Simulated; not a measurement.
Species: SiClF$_{3}$, charge 0, singlet. SiClF3 (chloro(trifluoro)silane, SMILES F[Si](F)(Cl)F).
B3LYP-D3(BJ)/def2-TZVP minimum from the program:
```xyz
5

F     -0.8784     1.4362    -0.3376
Si    -0.3311     0.0118     0.0395
F     -1.0319    -1.0516    -0.8819
F     -0.7165    -0.2912     1.5330
Cl     1.6633    -0.0592    -0.1985
```

Total energies in hartree. Radicals and triplets start from unrestricted determinants; spin-orbit coupling is neglected. Correlated methods leave the cores frozen. No relativity.

```csv
species,HF/cc-pV(T+d)Z,CCSD(T)/cc-pV(T+d)Z,HF/cc-pV(Q+d)Z,CCSD(T)/cc-pV(Q+d)Z,CCSD(T)/cc-pV(D+d)Z,CCSDT(Q)/cc-pV(D+d)Z
1: SiClF3 (SMILES F[Si](F)(F)Cl),-1047.18044,-1048.27601,-1047.21813,-1048.41459,-1047.83024,-1047.83271
2: F (doublet),-99.40552,-99.62036,-99.41377,-99.65026,-99.52757,-99.52776
3: Si (triplet),-288.85649,-288.93344,-288.85845,-288.93781,-288.91643,-288.91690
4: Cl (doublet),-459.48556,-459.67356,-459.48916,-459.69449,-459.60403,-459.60445
```

### Question
Work out the atomisation energy (electronic, to ground-state atoms) in kcal/mol: take Hartree-Fock from cc-pV(Q+d)Z, extrapolate the CCSD(T) correlation energy as X^-3 (X = 3, 4), and add CCSDT(Q) - CCSD(T) in cc-pV(D+d)Z. 1 hartree = 627.51 kcal/mol.

### Answer

Species 1: correlation (64·(-1.19646) - 27·(-1.09557))/37 = -1.27008; step -0.00247; E1 = -1047.21813 + (-1.27008) + (-0.00247) = -1048.49068
Species 2: correlation (64·(-0.23649) - 27·(-0.21484))/37 = -0.25229; step -0.00019; E2 = -99.41377 + (-0.25229) + (-0.00019) = -99.66625
Species 3: correlation (64·(-0.07936) - 27·(-0.07695))/37 = -0.08112; step -0.00047; E3 = -288.85845 + (-0.08112) + (-0.00047) = -288.94004
Species 4: correlation (64·(-0.20533) - 27·(-0.18800))/37 = -0.21798; step -0.00042; E4 = -459.48916 + (-0.21798) + (-0.00042) = -459.70756
-1·E1 +3·E2 +1·E3 +1·E4 = 0.84433 hartree = 529.8 kcal/mol.
